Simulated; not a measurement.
Stretching the C2–F1 bond in CHF3 (SMILES FC(F)F) (multiplicity 1 held, fragments rigid). Energies count from the point at 1.340 Å.
Geometry at that point (charge 0, multiplicity 1):
```tsv
atom	x (Å)	y (Å)	z (Å)
F	1.1139	-0.5853	-0.1025
C	0.0064	0.0274	0.3383
F	-1.0586	-0.6859	-0.0532
F	-0.0626	1.2401	-0.2281
H	0.0270	0.1155	1.4248
```

Signs of static correlation in cc-pVTZ, from runs.

```tsv
R (Å)	T1 of restricted CCSD	⟨S²⟩ of UHF	largest double amplitude of restricted CCSD
1.072	0.010	0.000	0.034
1.206	0.011	0.000	0.028
1.340	0.011	0.000	0.030
1.474	0.012	0.000	0.026
1.608	0.013	0.000	0.044
1.809	0.016	___	0.088
2.010	0.021	0.627	0.146
2.345	0.034	0.904	0.228
2.680	0.056	0.977	0.344
3.083	0.087	1.001	___
3.619	0.121	1.008	0.843
4.289	0.136	1.009	1.042
```

Problem. Some entries are withheld; supply them.

Solution. 
- 1.809, ⟨S²⟩ of UHF: 0.074
- 3.083, largest double amplitude of restricted CCSD: 0.549

Doubts at one or more of the structures used: a restricted determinant that unrestricted orbitals would lower (R-CCSD(T)/cc-pVTZ); other coupled-cluster roots lie near (R-CCSD(T)/cc-pVTZ); T1 above 0.05 (R-CCSD(T)/cc-pVTZ, U-CCSD(T)/cc-pVTZ); a spin-contaminated determinant (U-CCSD(T)/cc-pVTZ).
